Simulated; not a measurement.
## Several settings converged on CaB6 (P4mm, 7 atoms in the cell)

```yaml
crystal:
  lattice:
    - [4.17075, 0.00000, 0.00000]
    - [0.00000, 4.17075, 0.00000]
    - [0.00000, 0.00000, 4.17075]
  atoms:
    - { symbol: Ca, position: [0.00000, 0.00000, 0.01199] }
    - { symbol: B, position: [0.79800, 0.50000, 0.50000] }
    - { symbol: B, position: [0.50000, 0.20200, 0.50000] }
    - { symbol: B, position: [0.50000, 0.79800, 0.50000] }
    - { symbol: B, position: [0.20200, 0.50000, 0.50000] }
    - { symbol: B, position: [0.50000, 0.50000, 0.79800] }
    - { symbol: B, position: [0.50000, 0.50000, 0.20200] }
```

Base method: PBE (plane waves, PAW).

Base settings: basis.ecutwfc = 420 eV; kpoints.mp_grid.grid = 6 6 6; hamiltonian.xc = pbe; hamiltonian.pseudopotentials = {kind: paw} (the program's default PAW files); scf.occupations.method = fermi_dirac; scf.occupations.width = 0.05 eV.

The count of work is k-points × plane waves × bands × iterations; it is no time. 

**The cutoff for other potential files**

Level: DFT, PBE, plane waves, harder PAW files (source: dft).

In this ladder: hamiltonian.pseudopotentials = {kind: paw, source: dft}.

The second cell is the first with its lattice scaled by 0.98.

The mesh stays at the base's, so the ladder's end is converged at best in this setting alone.

The first pressure column holds the program's estimate of the finite-basis (Pulay) stress, which hides part of the cutoff error; the other is without it.

Only quantities that move along the ladder and can be compared are tabulated.

| basis.ecutwfc | free energy less the last step's (meV/atom) | energy of the compressed cell less the first (meV/atom) | pressure (GPa) | pressure without the Pulay estimate (GPa) | largest difference of a force vector from the last step's (eV/Å) | count of work / last |
|---|---|---|---|---|---|---|
| 320 eV | 275.84 | 10.86 | -2.16 | -15.41 | 0.123 | 0.11 |
| 390 eV | 93.38 | 12.56 | -1.16 | -7.78 | 0.129 | 0.15 |
| 495 eV | 13.11 | 8.88 | -2.40 | -3.57 | 0.004 | 0.21 |
| 605 eV | 2.06 | 8.47 | -2.47 | -2.69 | 0.001 | 0.28 |
| 710 eV | 0.41 | 8.53 | -2.46 | -2.49 | 0.001 | 0.35 |
| 850 eV | 0.17 | 8.53 | -2.46 | -2.46 | 0.000 | 0.46 |
| 1065 eV | 0.08 | 8.52 | -2.46 | -2.46 | 0.000 | 0.65 |
| 1420 eV | 0.00 | 8.51 | -2.46 | -2.47 | 0.000 | 1.0 |

Coarsest basis.ecutwfc that holds the forces within 0.02 eV/Å of the last step, with all finer ones: 495 eV, at 0.21 of the last step's count of work; the step before is off by 0.13 eV/Å.

Coarsest basis.ecutwfc that holds the pressure without the Pulay estimate within 0.1 GPa of the last step, with all finer ones: 710 eV, at 0.35 of the last step's count of work; the step before is off by 0.23 GPa.

Coarsest basis.ecutwfc that holds the energy of the compressed cell less the first within 2 meV/atom of the last step, with all finer ones: 495 eV, at 0.21 of the last step's count of work; the step before is off by 4.0 meV/atom.

The energy difference between the two cells stays within 1 meV/atom of the last step's from 495 eV on, the total only from 710 eV on: much of the error is common to both cells and cancels.

At the lowest cutoff the pressure without the Pulay estimate lies 12.9 GPa under the last step's, the usual sign of Pulay stress in an incomplete plane-wave basis.

**The relaxed cell against the cutoff**

On CaB6 (Pm-3m, 7 atoms in the cell): atoms on their sites.

In this ladder: relax = cell and atoms.

The mesh stays at the base's, so the ladder's end is converged at best in this setting alone.

Only quantities that move along the ladder and can be compared are tabulated.

```tsv
basis.ecutwfc	relaxed volume (Å³/atom)	relaxation steps
210 eV	10.358	4
250 eV	10.241	10
295 eV	10.178	7
355 eV	10.187	7
420 eV	10.191	5
505 eV	10.188	5
630 eV	10.187	5
840 eV	10.187	5
```

Coarsest basis.ecutwfc that holds the relaxed volume within 0.02 Å³/atom of the last step, with all finer ones: 295 eV; the step before is off by 0.054 Å³/atom.

At the lowest cutoff the cell relaxes to a volume 1.7 % larger than at the highest. The program relaxes on a stress corrected for the finite basis.

On the base run: the starting cell has typed, rounded lattice constants, without a prior relaxation at this level. Its lattice was rescaled by up to half a per cent. One atom was moved a little off its site on purpose.

Keys are those of the program.
